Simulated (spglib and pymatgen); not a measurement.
```cif
data_Ce4Ni4Zn2
_chemical_formula_sum 'Ce4 Zn2 Ni4'
_space_group_name_H-M_alt 'Immm'
_space_group_IT_number 71
_space_group_name_Hall '-I 2 2'
_cell_length_a 4.38019
_cell_length_b 5.43147
_cell_length_c 7.87225
_cell_angle_alpha 90.000
_cell_angle_beta 90.000
_cell_angle_gamma 90.000
loop_
_atom_site_label
_atom_site_type_symbol
_atom_site_symmetry_multiplicity
_atom_site_Wyckoff_symbol
_atom_site_fract_x
_atom_site_fract_y
_atom_site_fract_z
_atom_site_occupancy
Ce1 Ce 4 j 0.00000 0.50000 0.19840 1
Zn1 Zn 2 a 0.00000 0.00000 0.00000 1
Ni1 Ni 4 h 0.00000 0.24185 0.50000 1
```

**Question.** What layers does a cut along (011) meet, and what is the surface unit cell?

**Answer.** Surface mesh 4.380 Å × 5.260 Å, angle 114.6°, area 20.95 Å². The stacking repeats (up to a lateral shift) every 4.471 Å. Layers (atoms within 0.1 Å grouped), per mesh:

```
layer  height (Å)  atoms  gap to next (Å)
-----  ----------  -----  ---------------
1            0.00     Ce             0.19
2            0.19     Ni             1.15
3            1.35     Zn             1.15
4            2.50     Ni             0.19
5            2.70     Ce             1.77
```

The structure is the DFT-relaxed one (GGA, GGA+U or r2SCAN) of Materials Project entry mp-574021. By spglib and pymatgen, symprec 0.01 Å.
